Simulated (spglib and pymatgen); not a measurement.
# Re2C: a form to analyse

The cell below is in an arbitrary setting: basis, origin, orientation and order of atoms are not standard.

```
Re2C
1.0
    1.42788     2.47317     9.86286
    2.85577     0.00000     0.00000
    1.42788     2.47317     0.00000
C Re
2 4
Direct
  0.10161   0.59150   0.01512
  0.60161   0.92483   0.84846
  0.95996   0.92483   0.49011
  0.74326   0.59150   0.37347
  0.45996   0.59150   0.65677
  0.24326   0.92483   0.20681
```

Find the space group, the conventional cell and the occupied Wyckoff positions.

Hexagonal, point group 6/mmm, Pearson symbol hP6; the primitive cell holds 6 atoms. Sites, in one of the equivalent choices of origin:

Space group P6₃/mmc (No. 194); a = b = 2.856 Å, c = 9.863 Å, α = β = 90.00°, γ = 120.00°

```
atom  site  symmetry       x       y       z
----  ----  --------  ------  ------  ------
Re      4f       3m.  0.6667  0.3333  0.1084
C       2c      -6m2  0.3333  0.6667  0.2500
```

The structure is the DFT-relaxed one (GGA, GGA+U or r2SCAN) of Materials Project entry mp-974437. Worked out with spglib and pymatgen to 0.01 Å.
